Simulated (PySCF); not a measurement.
Gas-phase reaction: TeO₂ + 3 F₂ ⇌ TeF₆ + 2 O

Computed with PySCF and rigid-rotor harmonic-oscillator thermochemistry at 1 bar. † marks an energy on the PBE0/def2-TZVP geometry and frequencies. MP2 freezes the core. Open shells (unrestricted): O (multiplicity 3); the rest are closed-shell singlets. Spin-orbit splitting is ignored; it lowers the true energy and changes the entropy of O. B3LYP is the form with VWN-RPA correlation. Te: scalar-relativistic def2 core potential, no spin-orbit coupling. MP2 isn't extrapolated to the basis-set limit.

PBE0/def2-QZVP† gives ΔH°(298 K) = -865 kJ.

Problem. What do B3LYP/def2-TZVP†, ωB97M-V/def2-TZVP†, MP2/def2-SVP† give?

Solution. B3LYP/def2-TZVP†: -775 kJ; ωB97M-V/def2-TZVP†: -849 kJ; MP2/def2-SVP†: -798 kJ. For scale, ΔH°(298 K) is -865 kJ at this level, -849 kJ at ωB97M-V/def2-TZVP†, and runs from -1442 to 51 kJ over the 17 levels computed.
